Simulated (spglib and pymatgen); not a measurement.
Space group P2₁/c (No. 14); a = 4.7263 Å, b = 10.6223 Å, c = 7.9122 Å, α = 90.00°, β = 125.10°, γ = 90.00°

```
atom  site  symmetry       x       y       z
----  ----  --------  ------  ------  ------
Cr      4e         1  0.1810  0.6351  0.0751
Cr      2a        -1  0.0000  0.0000  0.0000
P       4e         1  0.3703  0.3214  0.4223
O       4e         1  0.2879  0.8332  0.0620
O       4e         1  0.4291  0.1111  0.1169
O       4e         1  0.0758  0.3960  0.2330
O       4e         1  0.2850  0.1806  0.4219
```

Task: Generate every atomic position in the conventional cell.

Result: 26 atoms, in fractional coordinates:

```tsv
atom	x	y	z
Cr	0.1810	0.6351	0.0751
Cr	0.1810	0.8649	0.5751
Cr	0.8190	0.1351	0.4249
Cr	0.8190	0.3649	0.9249
Cr	0.0000	0.0000	0.0000
Cr	0.0000	0.5000	0.5000
P	0.3703	0.1786	0.9223
P	0.3703	0.3214	0.4223
P	0.6297	0.6786	0.5777
P	0.6297	0.8214	0.0777
O	0.2879	0.6668	0.5620
O	0.2879	0.8332	0.0620
O	0.7121	0.1668	0.9380
O	0.7121	0.3332	0.4380
O	0.4291	0.1111	0.1169
O	0.4291	0.3889	0.6169
O	0.5709	0.6111	0.3831
O	0.5709	0.8889	0.8831
O	0.0758	0.1040	0.7330
O	0.0758	0.3960	0.2330
O	0.9242	0.6040	0.7670
O	0.9242	0.8960	0.2670
O	0.2850	0.1806	0.4219
O	0.2850	0.3194	0.9219
O	0.7150	0.6806	0.0781
O	0.7150	0.8194	0.5781
```

Coordinates from mp-1236914 of the Materials Project (computed, not measured). Worked out with spglib and pymatgen to 0.01 Å.
